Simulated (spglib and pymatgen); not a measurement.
This cell was written in a non-standard basis with a shifted origin.

```
Sm4EuS5
1.0
    1.84993    -3.23671    -1.56668
    4.11706    17.95532   -27.01471
    9.08578    25.05122   -41.02658
Eu S Sm
1 5 4
Direct
  0.69784   0.28293   0.25889
  0.69784   0.28293   0.75889
  0.69784   0.28293   0.96035
  0.69784   0.28293   0.55743
  0.69784   0.28293   0.35924
  0.69784   0.28293   0.15854
  0.69784   0.28293   0.66067
  0.69784   0.28293   0.85711
  0.69784   0.28293   0.05808
  0.69784   0.28293   0.45970
```

Task: Find the space group, the conventional cell and the occupied Wyckoff positions.

Result: Trigonal, point group -3m, Pearson symbol hR10; the primitive cell holds 10 atoms. Sites, in one of the equivalent choices of origin:

Space group R-3m, hexagonal axes (No. 166); a = 4.044 Å, b = 4.044 Å, c = 48.921 Å, α = 90.00°, β = 90.00°, γ = 120.00°

```tsv
atom	site	symmetry	x	y	z
Sm	6c	3m	0.0000	0.0000	0.4018
Sm	6c	3m	0.0000	0.0000	0.2008
Eu	3a	-3m	0.0000	0.0000	0.0000
S	6c	3m	0.0000	0.0000	0.2985
S	3b	-3m	0.0000	0.0000	0.5000
S	6c	3m	0.0000	0.0000	0.1004
```

The structure is the DFT-relaxed one (GGA, GGA+U or r2SCAN) of Materials Project entry mp-1219173. By spglib and pymatgen, symprec 0.01 Å.
